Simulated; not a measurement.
# Zr2C(OH)2 MXene monolayer in a perpendicular field, part 2 of 3

Wanted: the out-of-plane response of the Zr2C(OH)2 MXene monolayer. A positive field points along +c.

Plane-wave DFT, PBE-D3(BJ), built-in PAW (the session's first sound run).

So far. Step 2 (Relaxation): The lattice constant a goes from 3.289 to 3.291 Å.

### 3. Single point, field 0

A sawtooth potential applies the field, turning back in the middle of the vacuum. With the dipole correction the typed value is the field outside the slab. The induced dipole is small, so the SCF threshold is tight.

The cell differs from the one that the last finished run ended in (c 37.626 → 25.152 Å).

The input, input.yaml:

```yaml
crystal:
  lattice:
    - [3.2908048008, 0.0, 0.0]
    - [-1.6454024004, 2.8499205564, 0.0]
    - [0.0, 0.0, 25.1516458357]
  atoms:
    - { symbol: H, position: [0.3333333333, 0.6666666667, 0.3578294661] }
    - { symbol: O, position: [0.3333333333, 0.6666666667, 0.3965101241] }
    - { symbol: Zr, position: [0.6666666667, 0.3333333333, 0.450649217] }
    - { symbol: C, position: [0.0, 0.0, 0.5] }
    - { symbol: Zr, position: [0.3333333333, 0.6666666667, 0.549350783] }
    - { symbol: O, position: [0.6666666667, 0.3333333333, 0.6034898759] }
    - { symbol: H, position: [0.6666666667, 0.3333333333, 0.6421705339] }
kpoints:
  mp_grid: { grid: [18, 18, 1] }
  band_path:
    path: [[0, 0, 0], [0.5, 0, 0], [0.33333333, 0.33333333, 0], [0, 0, 0]]
    npoints: 16
hamiltonian:
  xc: pbe
  dispersion: d3bj
scf:
  occupations: { method: fermi_dirac, width: 0.05 }
  convergence: { dr2_threshold: 1.0e-10 }
efield:
  axis: 3
  dipole_correction: true
  ramp_position: 0.97
  ramp_width: 0.06
  amplitude: 0
output:
  dos: { projected: true, e_range: [-6, 5] }
  bader: true
  write_potential: true
  write_density: true
  volumetric_format: npy
  elf: true
```

Started as:

```
$ dft run input.yaml --threads 4 --pin off --max-ram 6144MiB --backend cpu --events-out ev --progress --plain --runs-dir out
```

Numbers of over 12 decimals in the logs are rounded to 6 here.

What it wrote:

```text
[...]
Crystal: 7 atoms, lattice volume = 235.886 Å³
Basis set: ecut = 420 eV, 4681 PW (Γ)
Bands: 28, of which v1, the nominal top of the filled ones, is band 21 counted from 1 (20 counted from 0)
Symmetry: 6 space group operations
k-points: 37 of 324 (time reversal used)
[...]
SCF iter   1: F=—  HF=-9791.503419 eV  |F-HF|=—  |Δ(HF+E_count)|=         —  Δρ=3.44e-3  dr2=7.72e-2  ethr=1.77e-3  p=0.000 e·Å  D=4.84e-15 V/Å  ΔV_dip=-0.00 eV  dr2_dipole=3.08e-8  V_vac-E_F(+/−)=1.55/1.55 eV  ⟨swp⟩=5.6  Hψ=4765  notcnv=0  defer=1
efield: sawtooth ramp at fractional position 0.9700 (set: `efield.ramp_position`, or a place that a band, a saddle search or an elastic batch's reference lends), width 0.0600; the density the first Hamiltonian is built on has a dipole p = 0.000 e·Å; the dipole correction subtracts the counter field D = 4.84e-15 V/Å, which shifts the + side's vacuum level by -0.00 eV against the − side's; the planar-averaged density in the ramp window peaks in size at 1.3e-5 e/Å³
[...]
SCF iter   2: F=—  HF=-9791.521510 eV  |F-HF|=—  |Δ(HF+E_count)|=   1.81e-2  Δρ=5.00e-3  dr2=1.06e-1  ethr=1.84e-4  p=0.000 e·Å  D=1.48e-5 V/Å  ΔV_dip=-0.00 eV  dr2_dipole=1.13e-7  V_vac-E_F(+/−)=1.72/1.72 eV  ⟨swp⟩=3.3  Hψ=2187  notcnv=0  defer=43
[...]
SCF iter  13: F=-9791.500324 eV  HF=-9791.500324 eV  |F-HF|=5.82e-11  |Δ(HF+E_count)|=  4.73e-11  Δρ=4.81e-8  dr2=7.90e-12  ethr=1.00e-12  p=0.000 e·Å  D=1.70e-8 V/Å  ΔV_dip=-0.00 eV  dr2_dipole=6.70e-15  V_vac-E_F(+/−)=2.06/2.06 eV  ⟨swp⟩=5.9  Hψ=3177  notcnv=0
SCF 1 converged in 13 iterations: F = -9791.500324 eV  dr2 = 7.90e-12
[...]
NSCF: frozen V_eff on 49 k-points
efield: sawtooth ramp at fractional position 0.9700 (kept from the solve that this one continues, or follows in the run), width 0.0600; the density the first Hamiltonian is built on has a dipole p = 0.000 e·Å; the dipole correction subtracts the counter field D = 1.70e-8 V/Å, which shifts the + side's vacuum level by -0.00 eV against the − side's; the planar-averaged density in the ramp window peaks in size at 3.4e-6 e/Å³
WARN: The output density's exchange-correlation potential varies sharply where the density is thin. Do not read a vacuum level from v_tot or v_xc, or from such a field of the output density. On a cell that repeats whose density bears no net charge and no dipole along the vacuum's axis use v_es (v_loc + v_h of the components); under efield.dipole_correction with no amplitude use v_es + v_field, which holds any externa [...]
SCF converged after 13 iterations
Free energy (F): -9791.500324 eV
[...]
Internal energy: -9791.486348 eV  (E = F + TS)
E sigma→0 (E₀):  -9791.493336 eV
Entropy (-TS):   -0.013977 eV (-1.997 meV/atom)
Fermi energy:    2.557709 eV
Dipole field:    D = -0.000000 V/Å  (p = -0.000000 e·Å, saw-weighted, corrected)
Work function:   Φ+ = 2.0630 eV   Φ− = 2.0631 eV
Levels:          The Fermi level and band energies are counted from a zero that moves with the ramp; work functions are not
[...]
--- Band table (eV; the first three rows and the last of 37) ---
  k-point 0: bands = [... 17 lower, -2.0250, -0.1622, -0.1622, 2.3497, 2.4857, 2.7828, 2.8380, 2.8380, ... 3 higher]
  k-point 1: bands = [... 17 lower, -1.9355, -0.2940, -0.1873, 2.4020, 2.5220, 2.6931, 2.8689, 2.9097, ... 3 higher]
  k-point 2: bands = [... 17 lower, -1.7462, -0.6174, -0.2477, 2.3516, 2.5584, 2.6359, 3.0792, 3.1159, ... 3 higher]
  k-point 36: bands = [... 17 lower, -1.3930, -1.3930, -0.7478, 3.3493, 3.7503, 3.7503, 5.4854, 5.4854, ... 3 higher]
--- Bader charges: 7 sites ---
  site symbol  charge [e]  shift [e]
     0      H      0.4996     0.0016
     1      O     -1.3179     0.0019
     2     Zr      1.8915     0.0010
     3      C     -2.1463     0.0014
     4     Zr      1.8915     0.0010
     5      O     -1.3179     0.0019
     6      H      0.4996     0.0016
  estimated error of the sums over rays = 8.1e-4 e
```

It took 37 s on 4 threads of Arm Neoverse V1, shared host; peak memory 0.67 GiB; 2.4 min of CPU time.

Reading the cycles: dr2 is the Hartree energy of the density residual (eV), the measure of convergence; HF is the Harris–Foulkes estimate of the energy, which meets the free energy F at convergence.

This step gave:

* energy at zero smearing: -9791.4933 eV
* work function, upper face: 2.063 eV
* dipole along the normal: -1.10e-7 e·Å

Running mean over a fixed 2.7 Å (it still follows the layers) of the planar mean; the ramp of the sawtooth is left out. Electron's electrostatic potential energy less the Fermi level against z:

z (Å), electron's electrostatic potential energy less the Fermi level (eV) and a bar from the least value:
```
        4        2.1 ##############################
        5        2.0 ##############################
        6        1.9 ##############################
        7        1.7 #############################
        8        0.8 ###########################
        9       -1.6 ######################
       10       -6.4 ############
       11      -10.6 ###
       12      -11.6 
       13      -11.8 
       14      -10.8 ##
       15       -7.4 ##########
       16       -2.0 #####################
       17        0.6 ###########################
       18        1.6 #############################
       19        1.9 ##############################
       20        2.0 ##############################
       21        2.1 ##############################
       22        2.1 ##############################
```

The density of states has structure finer than the step of the table below, so its rows give means over 0.25 eV, whole bins alone (the curve runs from -6 to 1.99 eV). Peaks (eV: height): -5.590: 20.3, -4.100: 20.5, -3.330: 15.7, 0.310: 3.83.

The density of states by energy, zero at the Fermi level; means over each step:

```csv
energy (eV),density of states (states/eV a cell)
-5.75,7.72
-5.50,7.88
-5.25,0
-5.00,0
-4.75,0
-4.50,0.226
-4.25,1.92
-4.00,6.56
-3.75,2.90
-3.50,4.40
-3.25,4.20
-3.00,3.03
-2.75,0.911
-2.50,0
-2.25,0.121
-2.00,0.594
-1.75,0.688
-1.50,0.786
-1.25,0.863
-1.00,0.973
-0.75,1.26
-0.50,1.07
-0.25,0.942
0.00,1.64
0.25,2.59
0.50,2.35
0.75,2.01
1.00,2.07
1.25,1.99
1.50,1.95
1.75,2.66
```

Projected DOS per atom over height of the atomic layer and energy from the Fermi level. Layers: H O Zr C Zr O H from below.

Ten even steps from '0' (0.00 states/eV) to '9' (2.93 states/eV), each cell a mean:
```
0020200
0010100
0010100
0010100
0020200
0010100
0010100
0010100
0010100
0010100
0000000
0000000
0000000
0014100
0038300
0025200
0138310
0000000
0000000
0000000
0910190
0810180
```
Columns: height of the atomic layer (Å) from 9 to 16.2 (not evenly spaced); rows upwards: energy from the Fermi level (eV) from -5.96 to 1.96.

Electronic bands along the path, in eV, zero at the Fermi level:

```csv
point,band 18,band 19,band 20,band 21,band 22,band 23,band 24,band 25
Γ,-4.58,-2.72,-2.72,-0.21,-0.07,0.23,0.28,0.28
halfway,-3.97,-3.79,-2.91,-1.25,0.70,0.80,1.41,1.53
M,-4.15,-3.32,-2.79,-2.24,2.11,3.09,3.28,3.34
halfway,-4.07,-3.59,-3.32,-0.98,1.98,2.36,2.51,3.27
K,-3.95,-3.95,-3.31,0.79,1.19,1.19,2.93,2.93
halfway,-3.99,-3.66,-3.34,-0.56,0.02,1.14,1.29,2.13
Γ,-4.58,-2.72,-2.72,-0.21,-0.07,0.23,0.28,0.28
```

Electrostatic potential energy in the ca plane at fractional y = 0.333, with atoms of Zr and O and H within 0.2 Å of it. With pseudopotentials it is smooth inside the atoms' cores, unlike the true potential.

Ten even steps from '0' (-48 eV) to '9' (5 eV), each cell a mean:
```
99999999999999999999987435799988898999999999
99999999999999999999973000589999963367899999
99999999999999999999871000389999930011489999
99999999999999999999972000489999951144699999
99999999999999999999985213689998986688999999
99999999999999999999998767899887899999999999
99999999999999999999999889998876789999999999
99999999999999999999999999998766789999999999
99999999999999999999998888999877789999999999
```
Columns run along c (16.0 Å, from fractional 0.11 to 0.74 of the cell; values clipped at the 3rd and 97th percentile), rows up along a (3.3 Å). Atoms in or near the plane, at fractional coordinates: Zr at (0.45, 0.67), O at (0.60, 0.67), H at (0.64, 0.67).

Valence density in the ca plane at fractional y = 0.333, with atoms of Zr and O and H within 0.2 Å of it. It is the smooth field of the valence electrons, not physical close to the nuclei.

Values in e/Å³, 5 rows by 16 columns, each cell a mean:
```
0.0 0.0 0.0 0.0 0.0 0.0 0.0 0.0 0.1 1.3 1.6 0.3 0.2 1.1 0.8 0.1
0.0 0.0 0.0 0.0 0.0 0.0 0.0 0.0 0.1 2.6 2.9 0.2 0.2 3.6 3.0 0.2
0.0 0.0 0.0 0.0 0.0 0.0 0.0 0.0 0.1 1.4 1.6 0.3 0.2 1.2 0.9 0.1
0.0 0.0 0.0 0.0 0.0 0.0 0.0 0.0 0.2 0.2 0.3 0.4 0.5 0.2 0.1 0.0
0.0 0.0 0.0 0.0 0.0 0.0 0.0 0.0 0.2 0.2 0.3 0.4 0.5 0.2 0.1 0.0
```
Columns run along c (16.0 Å, from fractional 0.06 to 0.70 of the cell), rows up along a (3.3 Å). Atoms in or near the plane, at fractional coordinates: Zr at (0.45, 0.67), O at (0.60, 0.67), H at (0.64, 0.67).

ELF in the ca plane at fractional y = 0.333, with atoms of Zr and O and H within 0.2 Å of it. It is the smooth field of the valence electrons, not physical close to the nuclei.

Values, 5 rows by 16 columns, each cell a mean:
```
0.02 0.05 0.14 0.58 0.42 0.31 0.15 0.72 0.61 0.22 0.07 0.24 0.14 0.02 0.00 0.00
0.02 0.01 0.15 0.56 0.57 0.26 0.26 0.62 0.89 0.49 0.06 0.23 0.15 0.02 0.00 0.00
0.02 0.05 0.15 0.60 0.43 0.30 0.16 0.72 0.62 0.24 0.06 0.24 0.14 0.02 0.00 0.00
0.04 0.21 0.50 0.15 0.44 0.40 0.26 0.18 0.11 0.02 0.09 0.25 0.14 0.02 0.00 0.00
0.04 0.21 0.51 0.15 0.45 0.41 0.25 0.16 0.10 0.02 0.09 0.26 0.14 0.02 0.00 0.00
```
Columns run along c (16.0 Å, from fractional 0.30 to 0.94 of the cell), rows up along a (3.3 Å). Atoms in or near the plane, at fractional coordinates: Zr at (0.45, 0.67), O at (0.60, 0.67), H at (0.64, 0.67).

The work function of the upper face is 2.06 eV.

### 4. Atoms held, field 0.05 V/Å

input.yaml, as its differences from that of step 3:

```diff
@@ -29,6 +29,4 @@
   ramp_width: 0.06
-  amplitude: 0
+  amplitude: 0.05
 output:
-  dos: { projected: true, e_range: [-6, 5] }
-  bader: true
   write_potential: true
@@ -36,2 +34 @@
   volumetric_format: npy
-  elf: true
```

What it wrote:

```text
[...]
Crystal: 7 atoms, lattice volume = 235.886 Å³
Basis set: ecut = 420 eV, 4681 PW (Γ)
Bands: 28, of which v1, the nominal top of the filled ones, is band 21 counted from 1 (20 counted from 0)
Symmetry: 6 space group operations
k-points: 37 of 324 (time reversal used)
[...]
k-point 0: bands = [... 17 lower, -2.0266, -0.1637, -0.1637, 2.3477, 2.4851, 2.7813, 2.8365, 2.8365, ... 3 higher]
  k-point 1: bands = [... 17 lower, -1.9370, -0.2955, -0.1889, 2.3999, 2.5214, 2.6915, 2.8674, 2.9082, ... 3 higher]
  k-point 2: bands = [... 17 lower, -1.7478, -0.6189, -0.2492, 2.3500, 2.5562, 2.6354, 3.0777, 3.1143, ... 3 higher]
  k-point 36: bands = [... 17 lower, -1.3951, -1.3940, -0.7493, 3.3477, 3.7479, 3.7497, 5.4837, 5.4841, ... 3 higher]
[key lines of the parts left out:]
SCF converged after 28 iterations
Free energy (F): -9791.501209 eV
Fermi energy:    2.556283 eV
Dipole field:    D = 0.027170 V/Å  (p = 0.035418 e·Å, saw-weighted, corrected)
```

Elapsed: 26 s, on 4 threads; peak memory 0.64 GiB; 1.7 min of CPU time.

The dipole is 0.0354 e·Å.

### 5. Single point, field -0.05 V/Å

input.yaml, as its differences from that of step 4:

```diff
@@ -29,3 +29,3 @@
   ramp_width: 0.06
-  amplitude: 0.05
+  amplitude: -0.05
 output:
```

What it wrote:

```text
[...]
Crystal: 7 atoms, lattice volume = 235.886 Å³
Basis set: ecut = 420 eV, 4681 PW (Γ)
Bands: 28, of which v1, the nominal top of the filled ones, is band 21 counted from 1 (20 counted from 0)
Symmetry: 6 space group operations
k-points: 37 of 324 (time reversal used)
[...]
k-point 0: bands = [... 17 lower, -2.0266, -0.1637, -0.1637, 2.3477, 2.4851, 2.7813, 2.8365, 2.8365, ... 3 higher]
  k-point 1: bands = [... 17 lower, -1.9370, -0.2955, -0.1889, 2.3999, 2.5215, 2.6916, 2.8674, 2.9082, ... 3 higher]
  k-point 2: bands = [... 17 lower, -1.7478, -0.6189, -0.2492, 2.3500, 2.5562, 2.6354, 3.0777, 3.1143, ... 3 higher]
  k-point 36: bands = [... 17 lower, -1.3951, -1.3940, -0.7493, 3.3477, 3.7479, 3.7497, 5.4837, 5.4841, ... 3 higher]
[key lines of the parts left out:]
SCF converged after 30 iterations
Free energy (F): -9791.501209 eV
Fermi energy:    2.556300 eV
Dipole field:    D = -0.027169 V/Å  (p = -0.035418 e·Å, saw-weighted, corrected)
```

It took 28 s on 4 threads; peak memory 0.64 GiB; 1.8 min of CPU time.

The dipole is -0.0354 e·Å.

### 6. Single point, field 0.1 V/Å

input.yaml, as its differences from that of step 5:

```diff
@@ -29,3 +29,3 @@
   ramp_width: 0.06
-  amplitude: -0.05
+  amplitude: 0.1
 output:
```

What it wrote:

```text
[...]
Crystal: 7 atoms, lattice volume = 235.886 Å³
Basis set: ecut = 420 eV, 4681 PW (Γ)
Bands: 28, of which v1, the nominal top of the filled ones, is band 21 counted from 1 (20 counted from 0)
Symmetry: 6 space group operations
k-points: 37 of 324 (time reversal used)
[...]
k-point 0: bands = [... 17 lower, -2.0311, -0.1683, -0.1683, 2.3416, 2.4832, 2.7767, 2.8320, 2.8320, ... 3 higher]
  k-point 1: bands = [... 17 lower, -1.9416, -0.3001, -0.1935, 2.3938, 2.5196, 2.6871, 2.8628, 2.9036, ... 3 higher]
  k-point 2: bands = [... 17 lower, -1.7524, -0.6235, -0.2538, 2.3455, 2.5496, 2.6341, 3.0731, 3.1098, ... 3 higher]
  k-point 36: bands = [... 17 lower, -1.4002, -1.3979, -0.7539, 3.3431, 3.7424, 3.7460, 5.4789, 5.4797, ... 3 higher]
[key lines of the parts left out:]
SCF converged after 35 iterations
Free energy (F): -9791.503864 eV
Fermi energy:    2.552039 eV
Dipole field:    D = 0.054346 V/Å  (p = 0.070845 e·Å, saw-weighted, corrected)
```

Elapsed: 30 s, on 4 threads; peak memory 0.64 GiB; 1.9 min of CPU time.

The dipole is 0.0708 e·Å.

### 7. Single point, field 0.2 V/Å

input.yaml, as its differences from that of step 6:

```diff
@@ -29,3 +29,3 @@
   ramp_width: 0.06
-  amplitude: 0.1
+  amplitude: 0.2
 output:
```

What it wrote:

```text
[...]
Crystal: 7 atoms, lattice volume = 235.886 Å³
Basis set: ecut = 420 eV, 4681 PW (Γ)
Bands: 28, of which v1, the nominal top of the filled ones, is band 21 counted from 1 (20 counted from 0)
Symmetry: 6 space group operations
k-points: 37 of 324 (time reversal used)
[...]
k-point 0: bands = [... 17 lower, -2.0505, -0.1877, -0.1877, 2.3170, 2.4742, 2.7575, 2.8128, 2.8128, ... 3 higher]
  k-point 1: bands = [... 17 lower, -1.9610, -0.3195, -0.2129, 2.3688, 2.5105, 2.6681, 2.8437, 2.8844, ... 3 higher]
  k-point 2: bands = [... 17 lower, -1.7718, -0.6427, -0.2731, 2.3262, 2.5236, 2.6263, 3.0538, 3.0906, ... 3 higher]
  k-point 36: bands = [... 17 lower, -1.4204, -1.4160, -0.7730, 3.3235, 3.7215, 3.7284, 5.4592, 5.4607, ... 3 higher]
[key lines of the parts left out:]
SCF converged after 33 iterations
Free energy (F): -9791.514504 eV
Fermi energy:    2.534015 eV
Dipole field:    D = 0.108966 V/Å  (p = 0.142047 e·Å, saw-weighted, corrected)
```

It took 28 s on 4 threads; peak memory 0.64 GiB.

The dipole is 0.142 e·Å.

### 8. Single point, field 0.3 V/Å

input.yaml, as its differences from that of step 7:

```diff
@@ -29,4 +29,6 @@
   ramp_width: 0.06
-  amplitude: 0.2
+  amplitude: 0.3
 output:
+  dos: { projected: true, e_range: [-6, 5] }
+  bader: true
   write_potential: true
@@ -34 +36,2 @@
   volumetric_format: npy
+  elf: true
```

What it wrote:

```text
[...]
Crystal: 7 atoms, lattice volume = 235.886 Å³
Basis set: ecut = 420 eV, 4681 PW (Γ)
Bands: 28, of which v1, the nominal top of the filled ones, is band 21 counted from 1 (20 counted from 0)
Symmetry: 6 space group operations
k-points: 37 of 324 (time reversal used)
[...]
k-point 36: bands = [... 17 lower, -1.4561, -1.4497, -0.8078, 3.2881, 3.6852, 3.6950, 5.4237, 5.4262, ... 3 higher]
--- Bader charges: 7 sites ---
  site symbol  charge [e]  shift [e]
     0      H      0.4831     0.0016
     1      O     -1.3205     0.0020
     2     Zr      1.8952     0.0010
     3      C     -2.1461     0.0014
     4     Zr      1.8863     0.0010
     5      O     -1.3135     0.0019
     6      H      0.5155     0.0015
  estimated error of the sums over rays = 8.4e-4 e
[key lines of the parts left out:]
SCF converged after 33 iterations
Free energy (F): -9791.532299 eV
Fermi energy:    2.501063 eV
Dipole field:    D = 0.164259 V/Å  (p = 0.214126 e·Å, saw-weighted, corrected)
```

Elapsed: 50 s, on 4 threads; peak memory 0.66 GiB.

The dipole is 0.214 e·Å.

[end of part 2 of 3]

[Logs are printed without paths, hosts, clocks, repeated set-up lines and the standing remarks that a program may print on its own settings, such as how far it seeks lower states.]

[Hosts, paths, dates, database ids (printed as entryN), source tags and the programs' standing remarks are cut or masked in the printed files.]

[Maps of the electrostatic potential energy from the program leave out the sawtooth potential of an applied field or a dipole correction, so their vacuum need not be flat; planar profiles and work functions include it.]

[The density of states shown here was stored with 400 of the rows of the run's finer table, so its peaks can read low, often by over a quarter, or be missed, and its means over a window can be off by a tenth or more.]
